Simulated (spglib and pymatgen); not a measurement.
This cell was written in a non-standard basis with a shifted origin.

```cif
data_C2As2Fe2Na6O14
_chemical_formula_sum 'As2 C2 Fe2 Na6 O14'
_space_group_name_H-M_alt 'P 1'
_space_group_IT_number 1
_cell_length_a 5.14801
_cell_length_b 12.39045
_cell_length_c 10.43604
_cell_angle_alpha 147.380
_cell_angle_beta 61.100
_cell_angle_gamma 114.019
loop_
_space_group_symop_operation_xyz
  'x, y, z'
loop_
_atom_site_label
_atom_site_type_symbol
_atom_site_fract_x
_atom_site_fract_y
_atom_site_fract_z
_atom_site_occupancy
As1 As 0.93504 0.74388 0.41468 1
As2 As 0.15044 0.24388 0.08568 1
C1 C 0.26714 0.24388 0.55388 1
C2 C 0.81834 0.74388 0.94648 1
Fe1 Fe 0.16644 0.74388 0.65648 1
Fe2 Fe 0.91904 0.24388 0.84388 1
Na1 Na 0.54634 0.49608 0.49698 1
Na2 Na 0.19224 0.74388 0.08148 1
Na3 Na 0.53914 0.99608 0.50778 1
Na4 Na 0.53914 0.49168 0.00338 1
Na5 Na 0.54634 0.99168 0.99258 1
Na6 Na 0.89324 0.24388 0.41888 1
O1 O 0.12274 0.44328 0.39378 1
O2 O 0.62434 0.74388 0.57898 1
O3 O 0.41914 0.24388 0.41308 1
O4 O 0.46114 0.24388 0.92138 1
O5 O 0.39784 0.24388 0.63298 1
O6 O 0.97934 0.24388 0.61818 1
O7 O 0.68764 0.74388 0.86738 1
O8 O 0.66634 0.74388 0.08728 1
O9 O 0.96274 0.54448 0.10658 1
O10 O 0.10614 0.74388 0.88218 1
O11 O 0.12274 0.04448 0.99498 1
O12 O 0.96274 0.94328 0.50538 1
O13 O 0.84664 0.24388 0.06038 1
O14 O 0.23884 0.74388 0.43998 1
```

Find the space group, the conventional cell and the occupied Wyckoff positions.

Monoclinic, point group 2/m, Pearson symbol mP26; the primitive cell holds 26 atoms. Sites, in one of the equivalent choices of origin:

Space group P2₁/m (No. 11); a = 5.148 Å, b = 6.679 Å, c = 9.137 Å, α = 90.00°, β = 90.66°, γ = 90.00°

| atom | site | symmetry | x | y | z |
|---|---|---|---|---|---|
| Na | 2e | m | 0.2692 | 0.2500 | 0.4187 |
| Na | 4f | 1 | 0.2518 | 0.0022 | 0.7554 |
| Fe | 2e | m | 0.2800 | 0.7500 | 0.1563 |
| As | 2e | m | 0.1932 | 0.2500 | 0.0855 |
| C | 2e | m | 0.2219 | 0.7500 | 0.4463 |
| O | 2e | m | 0.7893 | 0.2500 | 0.4129 |
| O | 2e | m | 0.5546 | 0.2500 | 0.6180 |
| O | 2e | m | 0.0121 | 0.7500 | 0.3672 |
| O | 2e | m | 0.8641 | 0.2500 | 0.0602 |
| O | 2e | m | 0.6604 | 0.7500 | 0.0788 |
| O | 4f | 1 | 0.2742 | 0.0506 | 0.1942 |

Coordinates from mp-771144 of the Materials Project (computed, not measured). (spglib and pymatgen; tolerance 0.01 Å.)
